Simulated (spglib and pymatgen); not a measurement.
Space group Fm-3m (No. 225); a = 5.861 Å, b = 5.861 Å, c = 5.861 Å, α = 90.00°, β = 90.00°, γ = 90.00°

```tsv
atom	site	symmetry	x	y	z
Fe	8c	-43m	0.2500	0.2500	0.2500
Fe	4a	m-3m	0.0000	0.0000	0.0000
Rh	4b	m-3m	0.5000	0.5000	0.5000
```

In the conventional cell, repeated periodically, the Rh atom at (0.5000, 0.5000, 0.5000) of the first cell is removed; no atom relaxes.

Problem. Give the symmetry of the changed crystal and its independent sites.

Solution. Cubic, point group m-3m (order 48, from 48), Pearson symbol cP15. Geometry alone; nothing is said of energy. Sites in one of the equivalent settings:

Space group Pm-3m (No. 221); a = 5.8608 Å, b = 5.8608 Å, c = 5.8608 Å, α = 90.00°, β = 90.00°, γ = 90.00°

| atom | site | symmetry | x | y | z |
|---|---|---|---|---|---|
| Fe | 8g | .3m | 0.2500 | 0.2500 | 0.2500 |
| Fe | 1a | m-3m | 0.0000 | 0.0000 | 0.0000 |
| Rh | 3d | 4/mm.m | 0.0000 | 0.0000 | 0.5000 |
| Fe | 3c | 4/mm.m | 0.0000 | 0.5000 | 0.5000 |

Coordinates from mp-1184364 of the Materials Project (computed, not measured). Analysis: spglib and pymatgen, 0.01 Å.
